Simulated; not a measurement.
# A defect in a wire: armchair germanene nanoribbon (N = 4, F edges), Si in place of one Ge, part 2 of 4

Aim: how much does this defect scatter, and at which energies?

DFT PBE, plane waves, PAW; relaxation of a wire's period (the session's first sound run).

So far. Step 2 (Relaxing the period): The cell's length comes to 7.109 Å with spin left out.

## 3. The perfect wire

This step: DFT PBE, plane waves, PAW; channels and complex bands of a perfect wire.

At the relaxed period the Bloch states of the perfect wire are found at each energy: those that move forward count the open channels, and those that decay describe how a disturbance dies away inside the wire itself. An energy step of 0.035 eV is under the 0.039 eV that the program asks for its thermal average at 300 K.

Input file input.yaml:

```yaml
crystal:
  lattice:
    - [16.197, 0.0, 0.0]
    - [0.0, 7.67, 0.0]
    - [0.0, 0.0, 7.1087934382]
  atoms:
    - { symbol: Ge, position: [0.320634881, 0.580276655, 0.014152901] }
    - { symbol: Ge, position: [0.562154012, 0.541929247, 0.000556244] }
    - { symbol: Ge, position: [0.320634881, 0.419723345, 0.319180432] }
    - { symbol: Ge, position: [0.562154012, 0.458070753, 0.332777089] }
    - { symbol: F, position: [0.771757474, 0.560204358, 0.383161809] }
    - { symbol: F, position: [0.228254243, 0.439795642, 0.450171524] }
    - { symbol: Ge, position: [0.437857705, 0.541929247, 0.500556244] }
    - { symbol: Ge, position: [0.679376836, 0.580276655, 0.514152901] }
    - { symbol: Ge, position: [0.437857705, 0.458070753, 0.832777089] }
    - { symbol: Ge, position: [0.679376836, 0.419723345, 0.819180432] }
    - { symbol: F, position: [0.228254243, 0.560204358, 0.883161809] }
    - { symbol: F, position: [0.771757474, 0.439795642, 0.950171524] }
kpoints:
  mp_grid: { grid: [1, 1, 12] }
scf:
  occupations: { method: fermi_dirac, width: 0.05 }
hamiltonian:
  xc: pbe
output:
  transmission:
    e_range: [-1.26, 1.26]
    de: 0.035
    kmesh: [1, 1]
    reduced_basis: true
    leads: [[0, 0]]
basis:
  ecutwfc: "350 eV"
```

Launch:

```sh
$ dft run input.yaml --threads 4 --pin off --max-ram 16384MiB --backend cpu --events-out ev --progress --plain --runs-dir out
```

Numbers of over 12 decimals in the logs are rounded to 6 here.

The log of the run:

```text
Warning: basis.ecutwfc = 350 eV is below the records' recommended 420 eV, and the density's cutoff is lower with it unless basis.ecutrho_ratio is high enough to keep the records' density cutoff: compare with a run at a higher cutoff
[...]
Crystal: 12 atoms, lattice volume = 883.132 Å³
Basis set: ecut = 350 eV, 13083 PW (Γ)
Bands: 84, of which v1, the nominal top of the filled ones, is band 70 counted from 1 (69 counted from 0)
Symmetry: 4 space group operations
[...]
k-points: 7 of 12
[...]
SCF iter   1: F=—  HF=-37588.584464 eV  |F-HF|=—  |Δ(HF+E_count)|=         —  Δρ=3.27e-3  dr2=1.12e-1  ethr=1.77e-3  ⟨swp⟩=6.1  Hψ=2180  notcnv=0  defer=10
[...]
SCF iter   8: F=-37588.575716 eV  HF=-37588.575716 eV  |F-HF|=2.90e-8  |Δ(HF+E_count)|=   7.64e-7  Δρ=1.82e-6  dr2=2.31e-8  ethr=7.14e-11  ⟨swp⟩=10.9  Hψ=1885  notcnv=0
SCF 1 converged in 8 iterations: F = -37588.575716 eV  dr2 = 2.31e-8
[...]
transmission: 8 of 48 steps passed
transmission: 16 of 48 steps passed
[...]
transmission: 48 of 48 steps passed
Second SCF, for the conductance: iteration 1, dr2 7.071e-8 eV
Second SCF, for the conductance: iteration 2, dr2 3.287e-8 eV
Second SCF, for the conductance: iteration 3, dr2 8.145e-9 eV
transmission: 8 of 48 steps passed
transmission: 16 of 48 steps passed
[...]
transmission: 48 of 48 steps passed
SCF converged after 8 iterations
Free energy (F): -37588.575716 eV
[...]
Internal energy: -37588.575638 eV  (E = F + TS)
E sigma→0 (E₀):  -37588.575677 eV
Entropy (-TS):   -0.000077 eV (-0.006 meV/atom)
Fermi energy:    -2.191982 eV
[...]
--- Band table (eV; the first three rows and the last of 7) ---
  k-point 0: bands = [... 66 lower, -3.1876, -3.0027, -2.8237, -2.6663, -1.7720, -1.6988, -0.7554, -0.6770, ... 10 higher]
  k-point 1: bands = [... 66 lower, -3.1794, -3.1376, -2.9109, -2.6405, -1.6889, -1.6718, -0.6936, -0.6845, ... 10 higher]
  k-point 2: bands = [... 66 lower, -3.3919, -3.1625, -3.1039, -2.6837, -1.6235, -1.4395, -0.7439, -0.5394, ... 10 higher]
  k-point 6: bands = [... 66 lower, -3.5496, -3.5496, -3.3200, -3.3200, -1.1275, -1.1275, -0.4912, -0.4912, ... 10 higher]
--- Transmission ---
  basis      : 907 plane waves across, 8 finite elements along
  points     : 1, standing for a mesh of 1 x 1
  filling    : by a second SCF (3 iterations) under fermi_dirac of width 0.025852 eV on a mesh of 1 x 1 x 21, whose Fermi level is -2.193648 eV
  energies   : 73 from -1.260000 to 1.260000 eV about the Fermi level, 0.035000 eV apart; the leads are filled to 0.000000 eV, and channels, transmission and decay are at 0.000000 eV
  crystal 0  : Ge8F4, at the sites [0, 0], period 7.1088 Å: whole cells are its period
    offset         : up to 0.0000 Å between an atom of the period and one for which it stands
    filled         : 1.9 meV over the level at which it is neutral
    channels       : 0.000000e0 a spin
    conductance    : 8.7036e6 S/m² at 300 K; may be off by some 0.7 % by where its bands' edges are placed, 2.0 % from the distance to neutral
    slowest decay  : 0.1134 /Å at (0.0000, 0.0000)
```

Elapsed: 7 min, on 4 threads of Arm Neoverse V2, shared host; peak memory 2 GiB.

Reading the cycles: dr2 is the Hartree energy of the density residual (eV), the measure of convergence; HF is the Harris–Foulkes estimate of the energy, which meets the free energy F at convergence.

This step gave:

* channels at the energy nearest the Fermi level, one spin: 0
* conductance of the lead as this run defines it: 1.40e-7 G₀
* slowest decay in the lead at the energy nearest the Fermi level: 0.1134 Å⁻¹
* band gap: 0.8685 eV

The open channels of the lead, one spin by energy, zero at the Fermi level:

| energy (eV) | open channels of the lead, one spin |
| --- | --- |
| -1.26 | 2 |
| -1.19 | 2 |
| -1.08 | 4 |
| -1.01 | 4 |
| -0.91 | 3 |
| -0.84 | 3 |
| -0.73 | 2 |
| -0.67 | 2 |
| -0.56 | 1 |
| -0.49 | 1 |
| -0.39 | 0 |
| -0.32 | 0 |
| -0.21 | 0 |
| -0.14 | 0 |
| -0.04 | 0 |
| 0.00 | 0 |
| 0.04 | 0 |
| 0.14 | 0 |
| 0.21 | 0 |
| 0.32 | 0 |
| 0.39 | 0 |
| 0.49 | 1 |
| 0.56 | 2 |
| 0.67 | 2 |
| 0.73 | 2 |
| 0.84 | 2 |
| 0.91 | 2 |
| 1.01 | 2 |
| 1.08 | 2 |
| 1.19 | 2 |
| 1.26 | 0 |

The slowest values at each energy, most degenerate partners merged, listed up to 1.5 1/Å. The Im kz of the slowest decaying states by energy, zero at the Fermi level:

| energy (eV) | decay 1 (Å⁻¹) | decay 2 (Å⁻¹) | decay 3 (Å⁻¹) | decay 4 (Å⁻¹) |
| --- | --- | --- | --- | --- |
| -1.190 | 0.0362 | 0.266 | 0.630 | 0.699 |
| -1.085 | 0.197 | 0.625 | 0.695 | 0.997 |
| -1.015 | 0.102 | 0.622 | 0.693 | 0.986 |
| -0.910 | 0.108 | 0.616 | 0.689 | 0.970 |
| -0.805 | 0.0153 | 0.165 | 0.609 | 0.685 |
| -0.700 | 0.0534 | 0.194 | 0.602 | 0.680 |
| -0.595 | 0.0444 | 0.0611 | 0.213 | 0.595 |
| -0.490 | 0.0340 | 0.0819 | 0.226 | 0.587 |
| -0.385 | 0.0723 | 0.101 | 0.236 | 0.579 |
| -0.315 | 0.0979 | 0.108 | 0.241 | 0.573 |
| -0.210 | 0.115 | 0.121 | 0.246 | 0.563 |
| -0.105 | 0.116 | 0.134 | 0.250 | 0.554 |
| 0.000 | 0.113 | 0.141 | 0.253 | 0.543 |
| 0.105 | 0.106 | 0.143 | 0.253 | 0.532 |
| 0.210 | 0.0918 | 0.139 | 0.253 | 0.521 |
| 0.315 | 0.0687 | 0.127 | 0.251 | 0.509 |
| 0.385 | 0.0412 | 0.113 | 0.249 | 0.501 |
| 0.490 | 0.0489 | 0.244 | 0.488 | 0.592 |
| 0.595 | 0.123 | 0.238 | 0.475 | 0.580 |
| 0.700 | 0.135 | 0.230 | 0.461 | 0.567 |
| 0.805 | 0.139 | 0.220 | 0.446 | 0.552 |
| 0.910 | 0.138 | 0.208 | 0.431 | 0.536 |
| 1.015 | 0.132 | 0.193 | 0.415 | 0.519 |
| 1.085 | 0.126 | 0.184 | 0.403 | 0.506 |
| 1.190 | 0.112 | 0.182 | 0.385 | 0.485 |

By hand: a barrier of this wire, of length L, would pass T ∝ exp(−2κL) at this energy; with κ = 0.113 Å⁻¹ one decade takes ln 10 / (2κ) = 10.2 Å.

At the computed energy nearest the Fermi level there are 0 channels a spin, and the thermal average gives 1.4e-7 G₀; the gap is 0.87 eV.

(Continued in part 3 of 4.)

[Logs are printed without paths, hosts, clocks, repeated set-up lines and the standing remarks that a program may print on its own settings, such as how far it seeks lower states.]

[Hosts, paths, dates, database ids (printed as entryN), source tags and the programs' standing remarks are cut or masked in the printed files.]
